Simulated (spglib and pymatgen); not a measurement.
Film: NbCoB2, Pnma (No. 62), a = 5.9263 Å, b = 3.1651 Å, c = 8.1585 Å, α = β = γ = 90.00°.

Substrate: InP, F-43m (No. 216), a = b = c = 5.9039 Å, α = β = γ = 90.00°; face (111).

Find a small coincidence cell for low-index faces of NbCoB2 on InP (111), and its misfit.

One answer among several that fit: lattice matching after Zur and McGill, cells up to 250 Å², about 3 % in length and 1 % in angle, strain as put on the film; geometry alone, chemistry at the interface ignored.

```json
[
 {"film face": "(100)", "film meshes": "7", "substrate meshes": "12", "area (Å²)": "181.1", "side 1 (Å)": "12.52", "side 2 (Å)": "15.05", "angle (°)": "73.9", "strain 1 (%)": "+0.0", "strain 2 (%)": "-0.1"},
 {"film face": "(010)", "film meshes": "5", "substrate meshes": "16", "area (Å²)": "241.5", "side 1 (Å)": "8.35", "side 2 (Å)": "28.92", "angle (°)": "90.0", "strain 1 (%)": "+2.3", "strain 2 (%)": "-2.4"},
 {"film face": "(001)", "film meshes": "12", "substrate meshes": "15", "area (Å²)": "226.4", "side 1 (Å)": "12.52", "side 2 (Å)": "19.13", "angle (°)": "70.9", "strain 1 (%)": "-1.1", "strain 2 (%)": "+1.4"},
 {"film face": "(110)", "film meshes": "none", "substrate meshes": "–", "area (Å²)": "–", "side 1 (Å)": "–", "side 2 (Å)": "–", "angle (°)": "–", "strain 1 (%)": "–", "strain 2 (%)": "–"}
]
```

InP: Structure: Materials Project mp-20351, relaxed with DFT.

The structure is the DFT-relaxed one (GGA, GGA+U or r2SCAN) of Materials Project entry mp-20877. Analysis: spglib and pymatgen, 0.01 Å.
